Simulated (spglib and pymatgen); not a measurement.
Space group Pm-3m (No. 221); a = 3.799 Å, b = 3.799 Å, c = 3.799 Å, α = 90.00°, β = 90.00°, γ = 90.00°

| atom | site | symmetry | x | y | z |
|---|---|---|---|---|---|
| Sm | 1b | m-3m | 0.5000 | 0.5000 | 0.5000 |
| Cd | 1a | m-3m | 0.0000 | 0.0000 | 0.0000 |

Task: Which reflections appear in the electron diffraction pattern down [101]?

Result: one of each Friedel pair, out to 0.91 1/Å (kinematic intensities, thin crystal, no double diffraction; above 0.5 % of the strongest):

```tsv
hkl	g (1/Å)	d (Å)	I (%)
010	0.263	3.799	3.1
1 0 -1	0.372	2.687	100
1 1 -1	0.456	2.194	0.7
1 -1 -1	0.456	2.194	0.7
020	0.526	1.900	58
1 2 -1	0.645	1.551	40
1 -2 -1	0.645	1.551	40
2 0 -2	0.744	1.343	30
2 2 -2	0.912	1.097	19
2 -2 -2	0.912	1.097	19
```

Structure: Materials Project mp-572, relaxed with DFT. By spglib and pymatgen, symprec 0.01 Å.
